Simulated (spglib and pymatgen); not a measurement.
## Sm(Al5Ru)2: one structure

```
CELL_PARAMETERS angstrom
      4.52319    -5.11580     0.00000
      4.52319     5.11580     0.00000
      0.00000     0.00000     9.11137
ATOMIC_POSITIONS crystal
  Sm 0.87504 0.12496 0.75000
  Sm 0.12496 0.87504 0.25000
  Al 0.62314 0.37686 0.55020
  Al 0.37686 0.62314 0.44980
  Al 0.37686 0.62314 0.05020
  Al 0.62314 0.37686 0.94980
  Al 0.22796 0.22796 0.50000
  Al 0.77204 0.77204 0.50000
  Al 0.77204 0.77204 0.00000
  Al 0.22796 0.22796 0.00000
  Al 0.84018 0.15982 0.10108
  Al 0.15982 0.84018 0.89892
  Al 0.15982 0.84018 0.60108
  Al 0.84018 0.15982 0.39892
  Al 0.86061 0.59027 0.75000
  Al 0.13939 0.40973 0.25000
  Al 0.59027 0.86061 0.25000
  Al 0.40973 0.13939 0.75000
  Al 0.21968 0.48164 0.75000
  Al 0.78032 0.51836 0.25000
  Al 0.48164 0.21968 0.25000
  Al 0.51836 0.78032 0.75000
  Ru 0.00000 0.50000 0.50000
  Ru 0.00000 0.50000 0.00000
  Ru 0.50000 0.00000 0.50000
  Ru 0.50000 0.00000 0.00000
```

Q: Write the same structure as an XYZ file.

A: 
```xyz
26
Lattice="4.5232 -5.1158 0.0000 4.5232 5.1158 0.0000 0.0000 0.0000 9.1114" Properties=species:S:1:pos:R:3 pbc="T T T"
Sm     4.5232    -3.8373     6.8335
Sm     4.5232     3.8373     2.2778
Al     4.5232    -1.2599     5.0131
Al     4.5232     1.2599     4.0983
Al     4.5232     1.2599     0.4574
Al     4.5232    -1.2599     8.6540
Al     2.0622     0.0000     4.5557
Al     6.9842     0.0000     4.5557
Al     6.9842     0.0000     0.0000
Al     2.0622     0.0000     0.0000
Al     4.5232    -3.4806     0.9210
Al     4.5232     3.4806     8.1904
Al     4.5232     3.4806     5.4767
Al     4.5232    -3.4806     3.6347
Al     6.5626    -1.3830     6.8335
Al     2.4838     1.3830     2.2778
Al     6.5626     1.3830     2.2778
Al     2.4838    -1.3830     6.8335
Al     3.1722     1.3401     6.8335
Al     5.8742    -1.3401     2.2778
Al     3.1722    -1.3401     2.2778
Al     5.8742     1.3401     6.8335
Ru     2.2616     2.5579     4.5557
Ru     2.2616     2.5579     0.0000
Ru     2.2616    -2.5579     4.5557
Ru     2.2616    -2.5579     0.0000
```

Structure: Materials Project mp-1208900, relaxed with DFT. By spglib and pymatgen, symprec 0.01 Å.
